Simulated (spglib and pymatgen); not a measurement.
Space group C2/c (No. 15); a = 14.1656 Å, b = 8.2060 Å, c = 20.2536 Å, α = 90.00°, β = 90.82°, γ = 90.00°

```
atom  site  symmetry       x       y       z
----  ----  --------  ------  ------  ------
Cs      8f         1  0.1654  0.4917  0.3323
Cs      4a        -1  0.0000  0.0000  0.0000
Bi      8f         1  0.1685  0.4947  0.0928
Br      8f         1  0.0852  0.2490  0.1643
Br      8f         1  0.4138  0.2370  0.3335
Br      4c        -1  0.2500  0.2500  0.0000
Br      8f         1  0.3305  0.4802  0.1698
Br      4d        -1  0.2500  0.2500  0.5000
Br      4b        -1  0.0000  0.5000  0.0000
```

Primitive lattice vectors (Å):
```
 7.0828  -4.1030   0.0000
 7.0828   4.1030   0.0000
-0.2915   0.0000  20.2515
```

**Question.** Compute the reciprocal basis b1, b2, b3 (a_i·b_j = 2π δ_ij).

**Answer.** rows in 1/Å:
```
 0.4436  -0.7657   0.0064
 0.4436   0.7657   0.0064
 0.0000   0.0000   0.3103
```

Zone volume 0.2107 Å⁻³.

**Question.** How many irreducible k-points remain of a Γ-centred 4×4×2 mesh, with time reversal?

**Answer.** 14 of 32.

Structure: Materials Project mp-680674, relaxed with DFT. Worked out with spglib and pymatgen to 0.01 Å.
